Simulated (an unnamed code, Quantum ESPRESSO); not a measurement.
# PHC (I4mm): modes at Γ and the response to a field, part 3 of 4

Wanted: the vibrations of PHC (I4mm) at Γ, by two programs.

Quantum ESPRESSO 7.5; DFT LDA, scalar-relativistic, plane waves, PseudoDojo norm-conserving pseudopotentials.

So far. Step 6 (Zone-centre response): The acoustic modes at Γ come out as far as 1.1 cm⁻¹ from zero, where they should vanish, a small numerical error; the Born charges miss their sum rule by 0.079 e, too much: mesh or cutoff is short for the field response. Step 7 (Zone-centre analysis): The rule moves no optical mode by more than 0.1 cm⁻¹. The relaxed cell has a = 3.922, c = 4.949 Å (conventional setting).

The structure was built from a prototype and need not be the compound's stable phase.

## 8. Sum rules set otherwise (asr simple)

The rule can be imposed in more than one way; the choices should agree where the raw error is small.

Contents of dynmat.in:

```
&INPUT
  fildyn = 'g.dyn'
  asr    = 'simple'
  fileig = 'dynmat.eig'
  lperm  = .true.
/
```

Run with:

```console
$ dynmat.x -in dynmat.in > dynmat.out
```

Output:

```text
[banner, memory and clock lines left out]
Program DYNMAT v.7.5

     Reading Dynamical Matrix from file g.dyn
     ...Force constants read
     ...epsilon and Z* read
     A direction for q was not specified:TO-LO splitting will be absent

     Polarizability (A^3 units)
     multiply by 0.195081 for Clausius-Mossotti correction
        19.271036    0.000000   -0.000000
        -0.000000   19.271036   -0.000000
         0.000000    0.000000   73.919425

     IR activities are in (D/A)^2/amu units

# mode   [cm-1]    [THz]      IR
    1      0.00    0.0000    0.0000
    2      0.00    0.0000    0.0000
    3      0.00    0.0000    0.0000
    4    194.44    5.8291    1.9175
    5    194.44    5.8291    1.9175
    6    623.93   18.7050    5.2845
    7    623.93   18.7050    5.2845
    8   1145.37   34.3373   18.5681
    9   3085.50   92.5009   24.2174

Electronic dielectric permittivity tensor (relative, adimensional)
         7.363292    0.000000   -0.000000
        -0.000000    7.363292   -0.000000
         0.000000    0.000000   25.408180

 ... with zone-center polar mode contributions
        10.966462   -0.000000   -0.000000
        -0.000000   10.966462   -0.000000
        -0.000000   -0.000000   26.343965

[end of the log left out, with the tail of the file of modes that dynmat.x writes under the same name]
```

Zone-centre frequencies as printed; negative means imaginary. Modes:

| mode | frequency (cm⁻¹) |
| --- | --- |
| 1 | 0 |
| 2 | 0 |
| 3 | 0 |
| 4 | 194.4 |
| 5 | 194.4 |
| 6 | 623.9 |
| 7 | 623.9 |
| 8 | 1145 |
| 9 | 3086 |

Against the first rule no mode moves by more than 0.1 cm⁻¹.

## 9. Sum rules set otherwise: a sum rule for molecules or wires on a crystal

This rule also removes rotations, which suits molecules and not a crystal; it is tried to see the harm.

Contents of dynmat.in:

```
&INPUT
  fildyn = 'g.dyn'
  asr    = 'zero-dim'
  fileig = 'dynmat.eig'
  lperm  = .true.
/
```

Run with:

```console
$ dynmat.x -in dynmat.in > dynmat.out
```

Output:

```text
[banner, memory and clock lines left out]
Program DYNMAT v.7.5

     Reading Dynamical Matrix from file g.dyn
     ...Force constants read
     ...epsilon and Z* read
     Acoustic Sum Rule: || Z*(ASR) - Z*(orig)|| =    1.430542E+00
     Acoustic Sum Rule: ||dyn(ASR) - dyn(orig)||=    6.899536E-02
     A direction for q was not specified:TO-LO splitting will be absent

     Polarizability (A^3 units)
     multiply by 0.195081 for Clausius-Mossotti correction
        19.271036    0.000000   -0.000000
        -0.000000   19.271036   -0.000000
         0.000000    0.000000   73.919425

     IR activities are in (D/A)^2/amu units

# mode   [cm-1]    [THz]      IR
    1     -0.00   -0.0000    0.0000
    2     -0.00   -0.0000    0.0000
    3     -0.00   -0.0000    0.0000
    4      0.00    0.0000    0.0000
    5      0.00    0.0000    0.0000
    6    299.16    8.9686    3.1978
    7    299.16    8.9686    3.1978
    8   1145.37   34.3373   18.5681
    9   3085.50   92.5009   24.2174

Electronic dielectric permittivity tensor (relative, adimensional)
         7.363292    0.000000   -0.000000
        -0.000000    7.363292   -0.000000
         0.000000    0.000000   25.408180

 ... with zone-center polar mode contributions
         9.365770    0.000000   -0.000000
         0.000000    9.365770   -0.000000
        -0.000000   -0.000000   26.343966

[end of the log left out, with the tail of the file of modes that dynmat.x writes under the same name]
```

The program raised no error, yet the settings are not those of a careful run.

The fault: a sum rule for molecules or wires on a crystal; 2 optical modes are projected out to zero frequency, as if they were rotations, and the static dielectric tensor is spoilt.

For a crystal the rule has to be 'simple' or 'crystal'.

Zone-centre frequencies as printed; negative means imaginary. Modes:

| mode | frequency (cm⁻¹) |
| --- | --- |
| 1 | 0 |
| 2 | 0 |
| 3 | 0 |
| 4 | 0 |
| 5 | 0 |
| 6 | 299.2 |
| 7 | 299.2 |
| 8 | 1145 |
| 9 | 3086 |

## 10. Modes along a direction of q (1 0 0)

A longitudinal polar mode sets up a macroscopic field that stiffens it; the term hangs on the direction from which q goes to zero.

Contents of dynmat.in:

```
&INPUT
  fildyn = 'g.dyn'
  asr    = 'crystal'
  fileig = 'dynmat.eig'
  q(1)   = 1.0
  q(2)   = 0.0
  q(3)   = 0.0
/
```

Run with:

```console
$ dynmat.x -in dynmat.in > dynmat.out
```

Output:

```text
[banner, memory and clock lines left out]
Program DYNMAT v.7.5

     Reading Dynamical Matrix from file g.dyn
     ...Force constants read
     ...epsilon and Z* read
     Acoustic Sum Rule: || Z*(ASR) - Z*(orig)|| =    4.693328E-02
     Acoustic Sum Rule: ||dyn(ASR) - dyn(orig)||=    7.558428E-06

     Polarizability (A^3 units)
     multiply by 0.195081 for Clausius-Mossotti correction
        19.271036    0.000000   -0.000000
        -0.000000   19.271036   -0.000000
         0.000000    0.000000   73.919425

     IR activities are in (D/A)^2/amu units

# mode   [cm-1]    [THz]      IR
    1     -0.00   -0.0000    0.0000
    2      0.00    0.0000    0.0000
    3      0.00    0.0000    0.0000
    4    194.44    5.8290    1.9175
    5    225.50    6.7603    1.5256
    6    623.93   18.7049    5.2844
    7    656.55   19.6829    5.6764
    8   1145.37   34.3373   18.5681
    9   3085.50   92.5009   24.2174

[end of the log left out, with the tail of the file of modes that dynmat.x writes under the same name]
```

Read from the output:

```
highest mode moved by the LO-TO term : 656.5 cm⁻¹
```

Zone-centre frequencies as printed; negative means imaginary. Modes:

| mode | frequency (cm⁻¹) |
| --- | --- |
| 1 | 0 |
| 2 | 0 |
| 3 | 0 |
| 4 | 194.4 |
| 5 | 225.5 |
| 6 | 623.9 |
| 7 | 656.5 |
| 8 | 1145 |
| 9 | 3086 |

The field moves 2 modes; the highest of them now lies at 656 cm⁻¹, where the highest that moved away lay at 624.

## 11. The LO-TO splitting (0 0 1)

Contents of dynmat.in:

```
&INPUT
  fildyn = 'g.dyn'
  asr    = 'crystal'
  fileig = 'dynmat.eig'
  q(1)   = 0.0
  q(2)   = 0.0
  q(3)   = 1.0
/
```

Run with:

```console
$ dynmat.x -in dynmat.in > dynmat.out
```

Output:

```text
[banner, memory and clock lines left out]
Program DYNMAT v.7.5

     Reading Dynamical Matrix from file g.dyn
     ...Force constants read
     ...epsilon and Z* read
     Acoustic Sum Rule: || Z*(ASR) - Z*(orig)|| =    4.693328E-02
     Acoustic Sum Rule: ||dyn(ASR) - dyn(orig)||=    7.558428E-06

     Polarizability (A^3 units)
     multiply by 0.195081 for Clausius-Mossotti correction
        19.271036    0.000000   -0.000000
        -0.000000   19.271036   -0.000000
         0.000000    0.000000   73.919425

     IR activities are in (D/A)^2/amu units

# mode   [cm-1]    [THz]      IR
    1     -0.00   -0.0000    0.0000
    2      0.00    0.0000    0.0000
    3      0.00    0.0000    0.0000
    4    194.44    5.8290    1.9175
    5    194.44    5.8290    1.9175
    6    623.93   18.7049    5.2844
    7    623.93   18.7049    5.2844
    8   1163.00   34.8658   18.3270
    9   3094.18   92.7613   24.4585

[end of the log left out, with the tail of the file of modes that dynmat.x writes under the same name]
```

This step gave:

```
highest mode moved by the LO-TO term : 3094 cm⁻¹
```

Zone-centre frequencies as printed; negative means imaginary. Modes:

| mode | frequency (cm⁻¹) |
| --- | --- |
| 1 | 0 |
| 2 | 0 |
| 3 | 0 |
| 4 | 194.4 |
| 5 | 194.4 |
| 6 | 623.9 |
| 7 | 623.9 |
| 8 | 1163 |
| 9 | 3094 |

The field moves 2 modes; the highest of them now lies at 3094 cm⁻¹, where the highest that moved away lay at 3086.

## 12. Modes along a direction of q (1 1 1)

Contents of dynmat.in:

```
&INPUT
  fildyn = 'g.dyn'
  asr    = 'crystal'
  fileig = 'dynmat.eig'
  q(1)   = 1.0
  q(2)   = 1.0
  q(3)   = 1.0
/
```

Run with:

```console
$ dynmat.x -in dynmat.in > dynmat.out
```

Output:

```text
[banners, grids, parts of the stress and lines that vanish by symmetry left out]
[banner, memory and clock lines left out]
Program DYNMAT v.7.5

     Reading Dynamical Matrix from file g.dyn
     ...Force constants read
     ...epsilon and Z* read
     Acoustic Sum Rule: || Z*(ASR) - Z*(orig)|| =    4.693328E-02
     Acoustic Sum Rule: ||dyn(ASR) - dyn(orig)||=    7.558428E-06

     Polarizability (A^3 units)
     multiply by 0.195081 for Clausius-Mossotti correction
        19.271036    0.000000   -0.000000
        -0.000000   19.271036   -0.000000
         0.000000    0.000000   73.919425

     IR activities are in (D/A)^2/amu units

# mode   [cm-1]    [THz]      IR
    1     -0.00   -0.0000    0.0000
    2     -0.00   -0.0000    0.0000
[...]
8   1156.81   34.6803   18.4064
    9   3091.00   92.6659   24.3704

[end of the log left out, with the tail of the file of modes that dynmat.x writes under the same name]
```

This step gave:

```yaml
highest_mode_moved_by_the_lo_to_term: 3091 cm⁻¹
```

Zone-centre frequencies as printed; negative means imaginary. Modes:

| mode | frequency (cm⁻¹) |
| --- | --- |
| 1 | 0 |
| 2 | 0 |
| 3 | 0 |
| 4 | 194.4 |
| 5 | 206.9 |
| 6 | 623.9 |
| 7 | 635.4 |
| 8 | 1157 |
| 9 | 3091 |

The field moves 4 modes; the highest of them now lies at 3091 cm⁻¹, where the highest that moved away lay at 3086.

[end of part 3 of 4]

[Host names and launcher messages were left out of these logs when they were recorded.]

[Logs are printed without paths, hosts, clocks, repeated set-up lines and the standing remarks that a program may print on its own settings, such as how far it seeks lower states.]

[Hosts, paths, dates, database ids (printed as entryN), source tags and the programs' standing remarks are cut or masked in the printed files.]
